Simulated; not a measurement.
# Hyperfine shifts in LiNiP2O7 from spin-polarised DFT

Aim: the shifts that the unpaired electrons of Ni give to the NMR lines of 7Li, 31P and 17O in LiNiP2O7 at 330 K.

Main program and level: unnamed code; DFT, PBEsol+U, plane-wave PAW, default files (PAW set soft_2), collinear spin, scalar-relativistic.

### 1. Set-up

Symmetry: Cc, No. 9, monoclinic system. Conventional cell: a = 15.228 Å, b = 5.047 Å, c = 8.604 Å, α = 90.00°, β = 111.08°, γ = 90.00°. Nearest to Ni lie 4 O at 1.79 to 1.88 Å. Nearest to P lie 4 O at 1.48 to 1.64 Å. P has 4 O at 1.48 to 1.62 Å nearest. O has 2 P at 1.62 to 1.64 Å nearest. Nearest to O lie 1 P at 1.54 Å and 1 Ni at 1.84 Å. Nearest to O lie 1 P at 1.56 Å and 1 Ni at 1.79 Å. Farther neighbours and most contacts between anions are not listed.

The cell is a computed entry of the Materials Project; it need not be the form that is stable at ambient conditions. The atoms were relaxed beforehand at this level of theory at fixed cell, with all moments parallel.

### 2. All moments parallel

With all Ni moments parallel, the spin density at each nucleus is that of the fully magnetised paramagnet. A Hubbard U holds the open shell closer to the ion than the plain functional does, which changes how much spin reaches the ligands.

input.yaml reads:

```yaml
crystal:
  lattice:
    - [7.614015, -2.523604, 0.0]
    - [7.614015, 2.523604, 0.0]
    - [-3.094659, 0.0, 8.028499]
  atoms:
    - { symbol: Ni, position: [0.5174630939, 0.4805055414, 0.9947551275], spin: 1.0 }
    - { symbol: Ni, position: [0.4805055414, 0.5174630939, 0.4947551275], spin: 1.0 }
    - { symbol: P, position: [0.059228705, 0.7427042079, 0.6975913084] }
    - { symbol: P, position: [0.2460470846, 0.945436537, 0.8077326506] }
    - { symbol: P, position: [0.945436537, 0.2460470846, 0.3077326506] }
    - { symbol: P, position: [0.7427042079, 0.059228705, 0.1975913084] }
    - { symbol: O, position: [0.0133452186, 0.9833679642, 0.2586252438] }
    - { symbol: O, position: [0.5883317924, 0.2180109481, 0.3530067018] }
    - { symbol: O, position: [0.2554916966, 0.562070728, 0.5599997497] }
    - { symbol: O, position: [0.8201264364, 0.3732932616, 0.1431586104] }
    - { symbol: O, position: [0.7975494615, 0.8403169127, 0.6369632429] }
    - { symbol: O, position: [0.2073482338, 0.1438395471, 0.3858485813] }
    - { symbol: O, position: [0.2180109481, 0.5883317924, 0.8530067018] }
    - { symbol: O, position: [0.7083236927, 0.4713143257, 0.4265643533] }
    - { symbol: O, position: [0.3732932616, 0.8201264364, 0.6431586104] }
    - { symbol: O, position: [0.9833679642, 0.0133452186, 0.7586252438] }
    - { symbol: O, position: [0.4713143257, 0.7083236927, 0.9265643533] }
    - { symbol: O, position: [0.1438395471, 0.2073482338, 0.8858485813] }
    - { symbol: O, position: [0.562070728, 0.2554916966, 0.0599997497] }
    - { symbol: O, position: [0.8403169127, 0.7975494615, 0.1369632429] }
    - { symbol: Li, position: [0.882489443, 0.5206491678, 0.0398634303] }
    - { symbol: Li, position: [0.5206491678, 0.882489443, 0.5398634303] }
magnetization:
  spin_polarized: true
kpoints:
  mp_grid: { grid: [5, 5, 3] }
scf:
  lower_state_search: "off"
  occupations: { method: fermi_dirac, width: 0.02 }
hamiltonian:
  xc: pbesol
  hubbard: [{ species: Ni, l: d, u_eff: 5 }]
output:
  efg:
    contact_densities: true
    quadrupole_moments_barn: { Ni: 0.162, O: -0.02558, Li: -0.0401 }
  forces: false
  write_density: true
  write_potential: true
  elf: true
  volumetric_format: npy
```

Started as:

```
$ dft run input.yaml --threads 4 --pin off --max-ram 16384MiB --backend cpu --events-out ev --progress --plain --runs-dir out
```

Numbers of over 12 decimals in the logs are rounded to 6 here.

Log:

```text
[a pick of lines, long numbers rounded; other set-up, energy and force rows are left out]
Functional definition: PBEsol
Crystal: 22 atoms, lattice volume = 308.531 Å³
Basis set: ecut = 420 eV, 6037 PW (Γ)
Symmetry: 2 space group operations
Magnetic group: BNS 9.37 (UNI 44), of the structure as read, at distance tolerance 6.8e-5 Å
k-points: 24 of 75 (time reversal used)
Functional: x = pbesol(κ = 0.804, μ = 0.123457), c = pbesol(β = 0.046)
SCF iter   1: F=—  HF=-22866.991145 eV  |F-HF|=—  |Δ(HF+E_count)|=         —  Δρ=1.67e-1 (↑9.88e-2 ↓1.67e-1)  dr2=2.12e2  dr2_m=3.70e0  M=0.318 μB ∫|m|=0.399 μB  β_m=0.30  ethr=3.10e-3  ⟨swp⟩=7.3  Hψ=21287  notcnv=0  defer=202
preconditioner: auto → Kerker (q_TF=auto, 2.408 Å⁻¹)  [metal: Δε(μ)=0.001 eV  Ē_g=16.253 eV  σ=0.020 eV  W_gap=0.02  n_scr=64 (ndim 8)  ℏωp=23.7 eV  f_vac=0.140  D(μ)=26.17/eV (n_scr^D=306)]
SCF iter   2: F=—  HF=-22834.435595 eV  |F-HF|=—  |Δ(HF+E_count)|=    3.26e1  Δρ=5.20e-2 (↑4.26e-2 ↓5.20e-2)  dr2=2.88e1  dr2_m=8.02e-1  M=1.384 μB ∫|m|=1.526 μB  β_m=0.30  ethr=3.10e-3  ⟨swp⟩=4.0  Hψ=11892  notcnv=0  defer=716
SCF iter   3: F=—  HF=-22829.994209 eV  |F-HF|=—  |Δ(HF+E_count)|=    4.44e0  Δρ=3.15e-2 (↑2.97e-2 ↓3.15e-2)  dr2=1.04e1  dr2_m=4.21e-1  M=1.772 μB ∫|m|=1.909 μB  β_m=0.30  ethr=3.10e-3  ⟨swp⟩=2.5  Hψ=8070  notcnv=0  defer=848
SCF iter   4: F=—  HF=-22828.295289 eV  |F-HF|=—  |Δ(HF+E_count)|=    1.70e0  Δρ=1.94e-2 (↑1.94e-2 ↓1.80e-2)  dr2=3.39e0  dr2_m=1.55e-1  M=1.995 μB ∫|m|=2.128 μB  β_m=1.00  ethr=3.10e-3  ⟨swp⟩=2.9  Hψ=7402  notcnv=0  defer=845
SCF iter   5: F=—  HF=-22828.239012 eV  |F-HF|=—  |Δ(HF+E_count)|=   5.63e-2  Δρ=1.37e-2 (↑8.84e-3 ↓1.37e-2)  dr2=9.78e-1  dr2_m=5.61e-2  M=2.000 μB ∫|m|=2.223 μB  β_m=1.00  ethr=2.32e-3  ⟨swp⟩=3.1  Hψ=6739  notcnv=0  defer=845
SCF iter   6: F=—  HF=-22828.640153 eV  |F-HF|=—  |Δ(HF+E_count)|=   4.01e-1  Δρ=7.76e-3 (↑4.06e-3 ↓7.76e-3)  dr2=3.84e-1  dr2_m=2.04e-2  M=2.000 μB ∫|m|=2.234 μB  β_m=1.00  ethr=6.70e-4  ⟨swp⟩=2.8  Hψ=7184  notcnv=0  defer=845
SCF iter   7: F=—  HF=-22828.763326 eV  |F-HF|=—  |Δ(HF+E_count)|=   1.23e-1  Δρ=2.57e-3 (↑2.48e-3 ↓2.57e-3)  dr2=7.09e-2  dr2_m=1.11e-3  M=2.000 μB ∫|m|=2.228 μB  β_m=0.30  ethr=2.63e-4  ⟨swp⟩=4.0  Hψ=6482  notcnv=0  defer=845
SCF iter   8: F=—  HF=-22828.934110 eV  |F-HF|=—  |Δ(HF+E_count)|=   1.71e-1  Δρ=2.93e-3 (↑2.93e-3 ↓2.83e-3)  dr2=6.74e-2  dr2_m=2.06e-3  M=2.000 μB ∫|m|=2.228 μB  β_m=1.00  ethr=4.86e-5  ⟨swp⟩=3.3  Hψ=7172  notcnv=0  defer=844
SCF iter   9: F=—  HF=-22829.036138 eV  |F-HF|=—  |Δ(HF+E_count)|=   1.02e-1  Δρ=1.67e-3 (↑1.50e-3 ↓1.67e-3)  dr2=1.05e-2  dr2_m=5.03e-3  M=2.000 μB ∫|m|=2.231 μB  β_m=1.00  ethr=4.61e-5  ⟨swp⟩=3.2  Hψ=7083  notcnv=0  defer=845
SCF iter  10: F=—  HF=-22829.088414 eV  |F-HF|=—  |Δ(HF+E_count)|=   5.23e-2  Δρ=1.90e-3 (↑9.96e-4 ↓1.90e-3)  dr2=6.80e-3  dr2_m=4.01e-3  M=2.000 μB ∫|m|=2.231 μB  β_m=1.00  ethr=7.19e-6  ⟨swp⟩=3.0  Hψ=7672  notcnv=0  defer=845
[...]
SCF iter  33: F=—  HF=-22829.405365 eV  |F-HF|=—  |Δ(HF+E_count)|=   1.57e-5  Δρ=2.22e-5 (↑7.66e-6 ↓2.22e-5)  dr2=6.51e-7  dr2_m=3.55e-7  M=2.000 μB ∫|m|=2.771 μB  β_m=1.00  ethr=1.16e-9  ⟨swp⟩=2.5  Hψ=7258  notcnv=0  defer=880
SCF iter  34: F=—  HF=-22829.405377 eV  |F-HF|=—  |Δ(HF+E_count)|=   1.16e-5  Δρ=1.99e-5 (↑4.89e-6 ↓1.99e-5)  dr2=5.22e-7  dr2_m=2.67e-7  M=2.000 μB ∫|m|=2.771 μB  β_m=0.60  ethr=4.46e-10  ⟨swp⟩=3.0  Hψ=8264  notcnv=0  defer=880
SCF iter  35: F=—  HF=-22829.405388 eV  |F-HF|=—  |Δ(HF+E_count)|=   1.17e-5  Δρ=1.39e-5 (↑5.33e-6 ↓1.39e-5)  dr2=3.40e-7  dr2_m=1.33e-7  M=2.000 μB ∫|m|=2.771 μB  β_m=1.00  ethr=3.57e-10  ⟨swp⟩=3.0  Hψ=9106  notcnv=0  defer=880
SCF iter  36: F=—  HF=-22829.405394 eV  |F-HF|=—  |Δ(HF+E_count)|=   5.44e-6  Δρ=1.27e-5 (↑5.43e-6 ↓1.27e-5)  dr2=4.33e-7  dr2_m=9.90e-8  M=2.000 μB ∫|m|=2.771 μB  β_m=1.00  ethr=2.33e-10  ⟨swp⟩=3.0  Hψ=8635  notcnv=0  defer=880
SCF iter  37: F=—  HF=-22829.405399 eV  |F-HF|=—  |Δ(HF+E_count)|=   4.75e-6  Δρ=9.15e-6 (↑5.17e-6 ↓9.15e-6)  dr2=4.04e-7  dr2_m=3.98e-8  M=2.000 μB ∫|m|=2.771 μB  β_m=1.00  ethr=2.33e-10  ⟨swp⟩=3.2  Hψ=9409  notcnv=0  defer=880
SCF iter  38: F=—  HF=-22829.405399 eV  |F-HF|=—  |Δ(HF+E_count)|=   8.13e-7  Δρ=4.44e-6 (↑3.41e-6 ↓4.44e-6)  dr2=1.62e-7  dr2_m=8.20e-9  M=2.000 μB ∫|m|=2.771 μB  β_m=1.00  ethr=2.33e-10  ⟨swp⟩=2.1  Hψ=7226  notcnv=0  defer=880
SCF iter  39: F=—  HF=-22829.405400 eV  |F-HF|=—  |Δ(HF+E_count)|=   1.47e-7  Δρ=5.66e-6 (↑5.66e-6 ↓5.33e-6)  dr2=2.69e-7  dr2_m=5.07e-9  M=2.000 μB ∫|m|=2.771 μB  β_m=0.95  ethr=6.85e-11  ⟨swp⟩=15.1  Hψ=26926  notcnv=0
SCF iter  40: F=—  HF=-22829.405400 eV  |F-HF|=—  |Δ(HF+E_count)|=   1.19e-8  Δρ=5.37e-6 (↑2.85e-6 ↓5.37e-6)  dr2=1.79e-7  dr2_m=8.31e-9  M=2.000 μB ∫|m|=2.771 μB  β_m=0.77  ethr=1.11e-10  ⟨swp⟩=2.0  Hψ=7207  notcnv=0
SCF iter  41: F=—  HF=-22829.405400 eV  |F-HF|=—  |Δ(HF+E_count)|=   7.06e-9  Δρ=5.28e-6 (↑2.62e-6 ↓5.28e-6)  dr2=1.72e-7  dr2_m=7.51e-9  M=2.000 μB ∫|m|=2.771 μB  β_m=0.89  ethr=1.11e-10  ⟨swp⟩=2.0  Hψ=6292  notcnv=0
SCF iter  42: F=-22829.405400 eV  HF=-22829.405400 eV  |F-HF|=5.62e-8  |Δ(HF+E_count)|=   5.89e-9  Δρ=3.08e-6 (↑1.57e-6 ↓3.08e-6)  dr2=6.33e-8  dr2_m=2.40e-9  M=2.000 μB ∫|m|=2.771 μB  ethr=6.85e-11  ⟨swp⟩=1.5  Hψ=8606  notcnv=0
[...]
atom   4  P  V_zz =    -5.444408   η = 0.7180   by run symmetry: allowed
            electrostatic potential = -1486.108268 V   contact ρ = 15950.375963 e/Å³   contact ρ_s (e/Å³): all electrons +0.046617, valence +0.045377
  atom   5  P  V_zz =    -5.444408   η = 0.7180   by run symmetry: allowed
            electrostatic potential = -1486.108268 V   contact ρ = 15950.375963 e/Å³   contact ρ_s (e/Å³): all electrons +0.046617, valence +0.045377
  atom   6  P  V_zz =    +5.588704   η = 0.8276   by run symmetry: allowed
            electrostatic potential = -1486.393134 V   contact ρ = 15950.119275 e/Å³   contact ρ_s (e/Å³): all electrons +0.081323, valence +0.079182
  atom   7  O  V_zz =   +10.972859   η = 0.8303   by run symmetry: allowed   C_q = -6.7870 MHz
            electrostatic potential = -616.144594 V   contact ρ = 2142.966333 e/Å³   contact ρ_s (e/Å³): all electrons -0.001056, valence -0.000252
  atom   8  O  V_zz =   +11.670163   η = 0.6691   by run symmetry: allowed   C_q = -7.2182 MHz
            electrostatic potential = -617.114696 V   contact ρ = 2144.158212 e/Å³   contact ρ_s (e/Å³): all electrons +0.209679, valence +0.124229
  atom   9  O  V_zz =   +11.034170   η = 0.2109   by run symmetry: allowed   C_q = -6.8249 MHz
            electrostatic potential = -616.862660 V   contact ρ = 2143.577044 e/Å³   contact ρ_s (e/Å³): all electrons +0.166200, valence +0.255239
  atom  10  O  V_zz =   +10.385545   η = 0.8259   by run symmetry: allowed   C_q = -6.4237 MHz
            electrostatic potential = -616.683077 V   contact ρ = 2142.994480 e/Å³   contact ρ_s (e/Å³): all electrons +0.138577, valence +0.087669
  atom  11  O  V_zz =    +7.624563   η = 0.0688   by run symmetry: allowed   C_q = -4.7160 MHz
            electrostatic potential = -618.020236 V   contact ρ = 2143.405060 e/Å³   contact ρ_s (e/Å³): all electrons +0.006131, valence -0.051781
  atom  12  O  V_zz =    +7.468324   η = 0.0727   by run symmetry: allowed   C_q = -4.6193 MHz
            electrostatic potential = -618.014450 V   contact ρ = 2143.883451 e/Å³   contact ρ_s (e/Å³): all electrons -0.000516, valence -0.024244
  atom  13  O  V_zz =   +11.670163   η = 0.6691   by run symmetry: allowed   C_q = -7.2182 MHz
            electrostatic potential = -617.114696 V   contact ρ = 2144.158212 e/Å³   contact ρ_s (e/Å³): all electrons +0.209679, valence +0.124229
  atom  14  O  V_zz =   +10.601858   η = 0.2968   by run symmetry: allowed   C_q = -6.5575 MHz
            electrostatic potential = -616.465297 V   contact ρ = 2142.854992 e/Å³   contact ρ_s (e/Å³): all electrons +0.096977, valence +0.157034
  atom  15  O  V_zz =   +10.385545   η = 0.8259   by run symmetry: allowed   C_q = -6.4237 MHz
            electrostatic potential = -616.683077 V   contact ρ = 2142.994480 e/Å³   contact ρ_s (e/Å³): all electrons +0.138577, valence +0.087669
  atom  16  O  V_zz =   +10.972859   η = 0.8303   by run symmetry: allowed   C_q = -6.7870 MHz
            electrostatic potential = -616.144594 V   contact ρ = 2142.966333 e/Å³   contact ρ_s (e/Å³): all electrons -0.001056, valence -0.000252
  atom  17  O  V_zz =   +10.601858   η = 0.2968   by run symmetry: allowed   C_q = -6.5575 MHz
            electrostatic potential = -616.465297 V   contact ρ = 2142.854992 e/Å³   contact ρ_s (e/Å³): all electrons +0.096977, valence +0.157034
  atom  18  O  V_zz =    +7.468324   η = 0.0727   by run symmetry: allowed   C_q = -4.6193 MHz
            electrostatic potential = -618.014450 V   contact ρ = 2143.883451 e/Å³   contact ρ_s (e/Å³): all electrons -0.000516, valence -0.024244
  atom  19  O  V_zz =   +11.034170   η = 0.2109   by run symmetry: allowed   C_q = -6.8249 MHz
            electrostatic potential = -616.862660 V   contact ρ = 2143.577044 e/Å³   contact ρ_s (e/Å³): all electrons +0.166200, valence +0.255239
  atom  20  O  V_zz =    +7.624563   η = 0.0688   by run symmetry: allowed   C_q = -4.7160 MHz
            electrostatic potential = -618.020236 V   contact ρ = 2143.405060 e/Å³   contact ρ_s (e/Å³): all electrons +0.006131, valence -0.051781
  atom  21  Li V_zz =    -0.195807   η = 0.9930   by run symmetry: allowed   C_q = +0.1899 MHz
            electrostatic potential = -166.106349 V   contact ρ = 92.948269 e/Å³   contact ρ_s (e/Å³): all electrons -0.000858, valence -0.000860
  atom  22  Li V_zz =    -0.195807   η = 0.9930   by run symmetry: allowed   C_q = +0.1899 MHz
            electrostatic potential = -166.106349 V   contact ρ = 92.948269 e/Å³   contact ρ_s (e/Å³): all electrons -0.000858, valence -0.000860
--- Band table (eV; the first three rows and the last of 48) ---
  k-point 0 ↑: bands = ["-102.1121", "-102.1121", "-63.4420", "-63.4420", "-62.2205", "-62.2205", "-62.1613", "-62.1613", "-39.9265", "-39.9265", "-19.4448", "-19.3297", "-17.9308", "-17.8678", "-16.9082", "-16.7068", "-16.6889", "-16.2506", "-16.1279", "-15.9614", "-15.7532", "-15.7197", "-15.5719", "-15.5360", "-7.3968", "-7.3420", "-6.9018", "-5.6668", "-5.0547", "-4.9862", "-4.9098", "-4.6177", "-4.3098", "-4.074 [...]
  k-point 1 ↑: bands = ["-102.1121", "-102.1121", "-63.4420", "-63.4420", "-62.2205", "-62.2205", "-62.1613", "-62.1613", "-39.9265", "-39.9265", "-19.4173", "-19.3598", "-17.9158", "-17.8844", "-16.8879", "-16.8223", "-16.5133", "-16.3290", "-16.0904", "-16.0093", "-15.7405", "-15.7252", "-15.5611", "-15.5435", "-7.3815", "-7.3546", "-6.6860", "-6.1279", "-5.1479", "-5.0385", "-4.4523", "-4.4264", "-4.2353", "-4.119 [...]
  k-point 2 ↑: bands = ["-102.1121", "-102.1121", "-63.4420", "-63.4420", "-62.2205", "-62.2205", "-62.1613", "-62.1613", "-39.9265", "-39.9264", "-19.4294", "-19.3323", "-17.9207", "-17.8691", "-16.9217", "-16.7113", "-16.6816", "-16.2575", "-16.1225", "-15.9664", "-15.7686", "-15.7141", "-15.5842", "-15.5355", "-7.4232", "-7.3311", "-6.8681", "-5.6637", "-5.1204", "-5.0016", "-4.8459", "-4.6152", "-4.3381", "-4.063 [...]
  k-point 23 ↓: bands = ["-100.8486", "-100.8486", "-61.9006", "-61.9006", "-61.4290", "-61.4290", "-60.7998", "-60.7998", "-39.9268", "-39.9268", "-19.4011", "-19.3564", "-17.9099", "-17.8647", "-16.8844", "-16.8163", "-16.5048", "-16.3214", "-16.0703", "-15.9801", "-15.7642", "-15.7402", "-15.6062", "-15.5784", "-7.3929", "-7.3081", "-6.6032", "-6.0553", "-4.8880", "-4.8443", "-4.2943", "-4.1160", "-3.9952", "-3.97 [...]
Occupation matrices written to <dir>
[key lines of the parts left out:]
SCF converged after 42 iterations
Magnetization: 2.0000 μB (74.0000 up, 72.0000 down)
Free energy (F): -22829.405400 eV
Fermi energy:    2.160713 eV
```

Elapsed: 2.1 min, on 4 threads of Intel Xeon Platinum 8259CL at 2.50GHz (Skylake/Cascade Lake), shared host; peak memory 1.8 GiB.

The cell holds 2.00 μB on 2 Ni, so S = 0.50. The contact field is B = (2μ₀/3) μB ρ_s, 7.769 T for 1 e/Å³, and A_iso = γB/(2πS) sums over all ions. The valence part leaves out the polarisation of the shells that the files keep in the core (H has none; for Li and Na most or all inner electrons count as valence):

```csv
site,atom,atoms in cell,links to Ni,field (T),valence part (T),A_iso (MHz)
Li,21,2,1 Ni through links of 99 to 101° (2),-0.00667,-0.00668,-0.221
P(1),3,2,2 Ni through links of 129° (1) and 138° (1),0.632,0.615,21.8
P(2),4,2,2 Ni through links of 125° (1) and 136° (1),0.362,0.353,12.5
O(1),7,2,nearest Ni at 3.11 Å,-0.00820,-0.00196,0.0947
O(2),8,2,bonded to 1 Ni at 1.84 Å,1.63,0.965,-18.8
O(3),9,2,bonded to 1 Ni at 1.79 Å,1.29,1.98,-14.9
O(4),10,2,bonded to 1 Ni at 1.88 Å,1.08,0.681,-12.4
O(5),11,2,no Ni within 3.2 Å,0.0476,-0.402,-0.550
O(6),12,2,no Ni within 3.2 Å,-0.00401,-0.188,0.0463
O(7),14,2,bonded to 1 Ni at 1.82 Å,0.753,1.22,-8.70
```

Spin density in the ac plane of the conventional cell at fractional y = 0.150, with atoms of P and O and Li within 0.2 Å of it.

Ten even steps from '0' (-0.09 e/Å³) to '9' (0.24 e/Å³), each cell a mean:
```
2222222222222222222233322552222222222222222
2222222222222222222222221422222222222222222
2222222222222222220122222322222222222222222
2222222222222222110122223322222222222222222
2222222222222222222222222222222222222222222
2222222222222222222222222222222222222222222
2222222222222222222222222222222222222222222
2222222222222222233222222222222222222222222
2222222222222222234222221122222222222222222
2222222222222222244222222222222222222222222
2222222222222222142122332222222222222222222
2222222222222222342267432222222222222222222
2222222222222222332496332222222222222222222
2222222222222222222442332222222222222222222
2222222222222222222222222222222222222222222
2222222222222222222222222222222222222222222
2222222222222222222222222222222222222222222
2222222222222222222222222222222222222222222
2222222222222222222222222222222222222222222
2222222222222222222222222222222222222222222
2222222222222222222222222222222222222222222
2222222222222222222222222222222222222223222
2222222222222222222222333222222222222233222
2222222222222222222223542233222222222232222
```
Columns run along a (15.2 Å), rows up along c (8.6 Å), edges of the conventional cell, whose origin can differ from the input's. Atoms in or near the plane, at fractional coordinates: P at (0.10, 0.31), P at (0.90, 0.20), O at (0.41, 0.56), O at (0.40, 0.85), O at (0.59, 0.93), Li at (0.70, 0.54).

[end of part 1 of 2]

[Logs are printed without paths, hosts, clocks, repeated set-up lines and the standing remarks that a program may print on its own settings, such as how far it seeks lower states.]

[Hosts, paths, dates, database ids (printed as entryN), source tags and the programs' standing remarks are cut or masked in the printed files.]
